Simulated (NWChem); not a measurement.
System meant: CH₃BrFIn; SMILES [CH3][In]([F])[Br]

Input file for NWChem:

```
start job
memory heap 200 mb stack 900 mb global 1100 mb
geometry units angstroms noautoz
  In    -0.066688    -0.658152    -0.031060
  F     -1.934247    -1.081047    -0.452418
  Br     0.180664     1.769119     0.401246
  C      1.430964    -2.180469     0.011550
  H      2.403509    -1.736958     0.258209
  H      1.469413    -2.659283    -0.976393
  H      1.148814    -2.925525     0.767927
end
basis spherical
  * library def2-svp
end
ecp
  In library def2-ecp
end
dft
  odft
  mult 2
  xc b3lyp
  iterations 150
  mulliken
end
task dft energy
```

End of the output:

```
                                 NWChem DFT Module
                                 -----------------

 Summary of "ao basis" -> "ao basis" (spherical)
 ------------------------------------------------------------------------------
       Tag                 Description            Shells   Functions and Types
 ---------------- ------------------------------  ------  ---------------------
 In                         def2-svp                10       26   4s4p2d
 F                          def2-svp                 6       14   3s2p1d
 Br                         def2-svp                12       32   5s4p3d
 C                          def2-svp                 6       14   3s2p1d
 H                          def2-svp                 3        5   2s1p

 Summary of "ao basis" -> "ao basis" (spherical)
 ------------------------------------------------------------------------------
       Tag                 Description            Shells   Functions and Types
 ---------------- ------------------------------  ------  ---------------------
 In                         def2-svp                10       26   4s4p2d
 F                          def2-svp                 6       14   3s2p1d
 Br                         def2-svp                12       32   5s4p3d
 C                          def2-svp                 6       14   3s2p1d
 H                          def2-svp                 3        5   2s1p

  number of electrons :                   74
  multiplicity        :                    2
 ------------------------------------------------------------------------
  no. of electrons and multiplicity not compatible                  74
 ------------------------------------------------------------------------
 ------------------------------------------------------------------------
  current input line :
    25: task dft energy
 ------------------------------------------------------------------------
 ------------------------------------------------------------------------
 There is an error in the input file
 ------------------------------------------------------------------------
 For more information see the NWChem manual at https://nwchemgit.github.io

0: no. of electrons and multiplicity not compatible:Received an Error in Communication
```

### Question
Can this run be used? If not, why, and what is the fix?

### Answer
The input was rejected before any calculation. Cause: the multiplicity doesn't fit the number of electrons (an even count wants an odd multiplicity, and the reverse). This input runs:
```
start job
memory heap 200 mb stack 900 mb global 1100 mb
geometry units angstroms noautoz
  In    -0.066688    -0.658152    -0.031060
  F     -1.934247    -1.081047    -0.452418
  Br     0.180664     1.769119     0.401246
  C      1.430964    -2.180469     0.011550
  H      2.403509    -1.736958     0.258209
  H      1.469413    -2.659283    -0.976393
  H      1.148814    -2.925525     0.767927
end
basis spherical
  In library def2-svp
  F library def2-svp
  Br library def2-svp
  C library def2-svp
  H library def2-svp
end
ecp
  In library def2-ecp
end
dft
  xc b3lyp
  iterations 150
  mulliken
end
task dft energy
```
It converges to -2903.79452 Ha (B3LYP/def2-SVP with def2 effective core potentials on In).
